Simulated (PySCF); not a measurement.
Gas-phase reaction: Si(NH2)4 = SiH2(NH2)2 + H2 + 2 N

Computed with PySCF and rigid-rotor harmonic-oscillator thermochemistry at 1 bar. † marks an energy on the PBE0/def2-TZVP geometry and frequencies; other levels use their own. Open shells (unrestricted): N (multiplicity 4); the rest are closed-shell singlets. Si(NH2)4, SiH2(NH2)2: computed as isolated molecules; such fragments, hydroxides, amides, oligomers or adducts are transient or little studied in the gas.

PBE0/def2-SVP† gives ΔH°(298 K) = 1153 kJ.

### Question
What do PBE0/def2-TZVP, HF/def2-TZVP†, BLYP/def2-TZVP† give?

### Answer
PBE0/def2-TZVP: 1170 kJ; HF/def2-TZVP†: 631 kJ; BLYP/def2-TZVP†: 1152 kJ. For scale, ΔH°(298 K) is 1153 kJ at this level, 1176 kJ at ωB97M-V/def2-TZVP†, and runs from 574 to 1751 kJ over the 18 levels computed.
